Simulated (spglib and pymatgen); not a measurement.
A powder of La$_{3}$InCoS$_{7}$ is hexagonal.

Simulated powder pattern, Fe Kα, λ = 1.93735 Å (kinematic, ideal powder, no thermal factors, no anomalous dispersion; the 18 strongest lines at most, above 1 %, up to 2θ = 90°):

| 2θ (°) | I/Imax (%) |
|---|---|
| 21.91 | 9.8 |
| 25.47 | 11 |
| 28.46 | 13 |
| 31.25 | 100 |
| 33.91 | 12 |
| 36.07 | 14 |
| 38.56 | 9.2 |
| 42.66 | 13 |
| 42.83 | 22 |
| 44.67 | 35 |
| 44.90 | 41 |
| 46.84 | 9.0 |
| 50.34 | 12 |
| 50.50 | 15 |
| 55.72 | 16 |
| 58.89 | 13 |
| 61.87 | 18 |
| 63.79 | 13 |

Q: Index the lines and give the lattice centring and cell parameters.

A: Centring P, a = 10.147 Å, b = 10.147 Å, c = 6.258 Å, α = 90.00°, β = 90.00°, γ = 120.00°. Lines: 21.91° (1 0 -1 1), 25.47° (2 0 -2 0), 28.46° (1 1 -2 1), 31.25° (2 0 -2 1), 33.91° (1 2 -3 0)+(2 1 -3 0), 36.07° (0002), 38.56° (2 1 -3 1)+(1 2 -3 1), 42.66° (1 1 -2 2), 42.83° (3 0 -3 1), 44.67° (2 0 -2 2), 44.90° (2 2 -4 0), 46.84° (3 1 -4 0)+(1 3 -4 0), 50.34° (1 2 -3 2)+(2 1 -3 2), 50.50° (3 1 -4 1)+(1 3 -4 1), 55.72° (4 0 -4 1), 58.89° (2 2 -4 2), 61.87° (2 0 -2 3), 63.79° (1 4 -5 1)+(4 1 -5 1). The structure behind the pattern has space group P6₃ (No. 173); the lines alone need not fix it.

Coordinates from mp-1192284 of the Materials Project (computed, not measured). Worked out with spglib and pymatgen to 0.01 Å.
